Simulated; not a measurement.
# Gaps of 8 crystals with PBEsol and r²SCAN: SrCdSiS4 to KB3H8

How does the gap change from PBEsol to r²SCAN when cell and mesh stay the same?

All values are computed with an electronic-structure code, plane-wave PAW, no spin–orbit coupling, on database cells that weren't relaxed; each row keeps one cell and one k-mesh, and the gap is read on that mesh.

| crystal | PBEsol (eV) | r²SCAN (eV) | change (eV) | change (%) |
| --- | --- | --- | --- | --- |
| SrCdSiS4 | 2.67 | 3.27 | +0.60 | +22 |
| NaNO3 | 2.88 | 3.44 | +0.56 | +19 |
| BaZrO3 | 3.16 | 3.76 | +0.60 | +19 |
| LiH3C2O5 | 3.29 | 3.75 | +0.46 | +14 |
| MgI2 | 3.44 | 4.12 | +0.68 | +20 |
| H6C2SO | 4.16 | 4.69 | +0.53 | +13 |
| CBrF3 | 5.17 | 5.68 | +0.51 | +10 |
| KB3H8 | 5.49 | 6.19 | +0.70 | +13 |

r²SCAN gives the larger gap in 8 of 8 crystals; the mean change over all rows is +0.58 eV. A line through the pairs is r²SCAN gap = 1.01 × PBEsol gap + 0.54 eV (correlation 0.997), and the largest miss is 0.11 eV. Taking the mean change for every row misses by 0.07 eV on average, the line by 0.07 eV. The meta-GGA's potential acts on the orbitals through the kinetic-energy density, which brings part of the derivative discontinuity into the gap.

**Worked step.** For MgI2: 1.01 × 3.44 + 0.54 = 4.01 eV, against 4.12 eV computed.

Gaps on a mesh can miss the true edges, and none of these levels gives quasiparticle gaps. Spin–orbit coupling would narrow the gaps of the rows with heavy p elements (Sb, Te, I, Tl, Pb, Bi).

Measured cost of this study's runs, whether or not they are used above (SCF, bands and DOS), on shared hosts:

| level | formula | atoms | k-mesh | cutoff | dense mesh | hardware | runs | wall time |
| --- | --- | --- | --- | --- | --- | --- | --- | --- |
| r2SCAN | SrCdSiS4 | 14 | 2×4×4 | 500 eV | 4×8×8 | 4 threads of Arm Neoverse V2 | 1 | 3.9 min |
| PBEsol | SrCdSiS4 | 14 | 2×4×4 | 420 eV | 4×8×8 | 4 threads of Arm Neoverse V2 | 1 | 2.5 min |
| r2SCAN | NaNO3; BaZrO3; LiH3C2O5 | 5 to 11 | 6×6×4 to 6×6×6 | 500 eV | 12×8×8 to 12×12×12 | 2 threads of Arm Neoverse V2 | 3 | 14 s to 3.6 min each |
| PBEsol | NaNO3; BaZrO3; LiH3C2O5 | 5 to 11 | 6×6×4 to 6×6×6 | 420 eV | 12×8×8 to 12×12×12 | 2 threads of Arm Neoverse V2 | 3 | 7.9 s to 1.9 min each |
| r2SCAN | MgI2 | 3 | 6×6×4 | 500 eV | 12×12×8 | 2 threads of AMD EPYC 7R43 (Zen 3) | 1 | 55 s |
| PBEsol | MgI2 | 3 | 6×6×4 | 420 eV | 12×12×8 | 2 threads of AMD EPYC 7R43 (Zen 3) | 1 | 27 s |
| r2SCAN | H6C2SO | 40 | 4×4×2 | 500 eV | 8×6×4 | 4 threads of Intel Xeon Platinum 8259CL at 2.50GHz (Skylake/Cascade Lake) | 1 | 2.2 min |
| PBEsol | H6C2SO | 40 | 4×4×2 | 420 eV | 8×6×4 | 4 threads of Intel Xeon Platinum 8259CL at 2.50GHz (Skylake/Cascade Lake) | 1 | 66 s |
| PBEsol | CBrF3; KB3H8 | 20 to 24 | 4×4×4 to 6×6×4 | 420 eV | 6×6×6 to 10×10×6 | 2 threads of Arm Neoverse V1 | 2 | 96 s to 3.6 min each |
| r2SCAN | CBrF3; KB3H8 | 20 to 24 | 4×4×4 to 6×6×4 | 500 eV | 6×6×6 to 10×10×6 | 2 threads of Arm Neoverse V1 | 2 | 2.8 to 6 min each |
